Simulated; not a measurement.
Bond stretch in BrCl, singlet.

Levels of theory: RKS-PBE = restricted PBE/cc-pVTZ run with an electronic-structure code; MRCISD+Q = FIC MRCISD+Q on CASSCF(14,8)/cc-pVTZ, cores with 3d frozen.

Energies relative to the lowest point of each curve near equilibrium, in kcal/mol:

| R / Å | RKS-PBE |
|---|---|
| 1.71 | 84.7 |
| 1.93 | 15.0 |
| 2.08 | 1.3 |
| 2.13 | 0.0 |
| 2.35 | 4.7 |
| 2.47 | 11.1 |
| 2.66 | 22.9 |
| 2.89 | 36.9 |
| 3.16 | 50.6 |
| 3.88 | 72.1 |
| 6.30 | 83.9 |
| 8.61 | 84.1 |

Task: Estimate the MRCISD+Q values at these points.

Result: 1.71: 87.7; 1.93: 15.5; 2.08: 1.4; 2.13: 0.0; 2.35: 4.6; 2.47: 10.7; 2.66: 21.3; 2.89: 32.2; 3.16: 40.7; 3.88: 47.7; 6.30: 48.4; 8.61: 48.4 (kcal/mol).

The restricted form behind RKS-PBE keeps the bonding electrons paired and can't separate into open-shell fragments.
